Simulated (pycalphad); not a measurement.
CALPHAD calculation (pycalphad, COST 507 light-alloy database (1999)), 1 atm. These are 1990s assessments: newer ones move some temperatures and phases. Not assessed as a whole: an extrapolation from subsystems, which can miss ternary compounds. Amounts are mole fractions of atoms. Kinetics are ignored, which matters at the lower temperatures.

Question: Give the equilibrium state of Al-29.44Zn-8.813Cu (wt.%) at 377 °C.

Answer: fcc, fraction 0.761, with 15.7 Zn, 0.68 Cu wt.%; bcc, fraction 0.239, with 55.5 Zn, 24.2 Cu wt.%.

Question: Give the equilibrium state of Al-29.44Zn-8.813Cu (wt.%) at 97 °C.

Answer: fcc, fraction 0.711, with 4.1 Zn, 0.01 Cu wt.%; ALCU_THETA, fraction 0.144, with no Zn, 54.1 Cu wt.%; hcp (Zn), fraction 0.144, with 99.94 Zn, 0.01 Cu wt.%.

Database names, with the compositions (at.%) that they take in these runs: ALCU_THETA: Al 67 Cu 33. An entry "none" or "no" means that the model of the phase leaves that element out.
